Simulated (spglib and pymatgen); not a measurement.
Film: LaCdPd, P-62m (No. 189), a = b = 7.7603 Å, c = 4.1301 Å, α = β = 90.00°, γ = 120.00°.

Substrate: GaN, P6₃mc (No. 186), a = b = 3.1889 Å, c = 5.1924 Å, α = β = 90.00°, γ = 120.00°; face (001).

**Question.** How well do low-index faces of LaCdPd match GaN (001)? Give a small common cell within about 3 % in length and 1 % in angle.

**Answer.** This is not unique; one that fits is lattice matching after Zur and McGill, cells up to 250 Å², about 3 % in length and 1 % in angle, strain as put on the film; geometry alone, chemistry at the interface ignored.

```json
[
 {"film face": "(001)", "film meshes": "4", "substrate meshes": "25", "area (Å²)": "220.2", "side 1 (Å)": "15.94", "side 2 (Å)": "15.94", "angle (°)": "60.0", "strain 1 (%)": "+2.7", "strain 2 (%)": "+2.7"},
 {"film face": "(100)", "film meshes": "none", "substrate meshes": "–", "area (Å²)": "–", "side 1 (Å)": "–", "side 2 (Å)": "–", "angle (°)": "–", "strain 1 (%)": "–", "strain 2 (%)": "–"},
 {"film face": "(110)", "film meshes": "none", "substrate meshes": "–", "area (Å²)": "–", "side 1 (Å)": "–", "side 2 (Å)": "–", "angle (°)": "–", "strain 1 (%)": "–", "strain 2 (%)": "–"},
 {"film face": "(101)", "film meshes": "none", "substrate meshes": "–", "area (Å²)": "–", "side 1 (Å)": "–", "side 2 (Å)": "–", "angle (°)": "–", "strain 1 (%)": "–", "strain 2 (%)": "–"}
]
```

GaN: Coordinates from mp-804 of the Materials Project (computed, not measured).

Structure: Materials Project mp-1078614, relaxed with DFT. Worked out with spglib and pymatgen to 0.01 Å.
